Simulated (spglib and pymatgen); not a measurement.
```yaml
crystal:
  lattice:
    - [2.43957, 1.40848, 11.82104]
    - [-2.43957, 1.40848, 11.82104]
    - [0.00000, -2.81697, 11.82104]
  atoms:
    - { symbol: Yb, position: [0.94845, 0.94845, 0.94845] }
    - { symbol: Yb, position: [0.05155, 0.05155, 0.05155] }
    - { symbol: Yb, position: [0.85271, 0.85271, 0.85271] }
    - { symbol: Yb, position: [0.14729, 0.14729, 0.14729] }
    - { symbol: Ni, position: [0.50000, 0.50000, 0.50000] }
    - { symbol: Ni, position: [0.72248, 0.72248, 0.72248] }
    - { symbol: Ni, position: [0.27752, 0.27752, 0.27752] }
    - { symbol: Ni, position: [0.61137, 0.61137, 0.61137] }
    - { symbol: Ni, position: [0.38863, 0.38863, 0.38863] }
    - { symbol: Ni, position: [0.50000, 0.50000, 0.00000] }
    - { symbol: Ni, position: [0.00000, 0.50000, 0.50000] }
    - { symbol: Ni, position: [0.50000, 0.00000, 0.50000] }
    - { symbol: Ni, position: [0.89137, 0.38846, 0.38846] }
    - { symbol: Ni, position: [0.10863, 0.61154, 0.61154] }
    - { symbol: Ni, position: [0.38846, 0.89137, 0.38846] }
    - { symbol: Ni, position: [0.61154, 0.10863, 0.61154] }
    - { symbol: Ni, position: [0.38846, 0.38846, 0.89137] }
    - { symbol: Ni, position: [0.61154, 0.61154, 0.10863] }
```

Problem. Compute the reciprocal basis b1, b2, b3 (a_i·b_j = 2π δ_ij).

Solution. rows in 1/Å:
```
 1.2878   0.7435   0.1772
-1.2878   0.7435   0.1772
 0.0000  -1.4870   0.1772
```

Zone volume 1.018 Å⁻³.

Problem. How many irreducible k-points remain of a Γ-centred 8×8×8 mesh, with time reversal?

Solution. 65 of 512.

Coordinates from mp-1188334 of the Materials Project (computed, not measured). By spglib and pymatgen, symprec 0.01 Å.
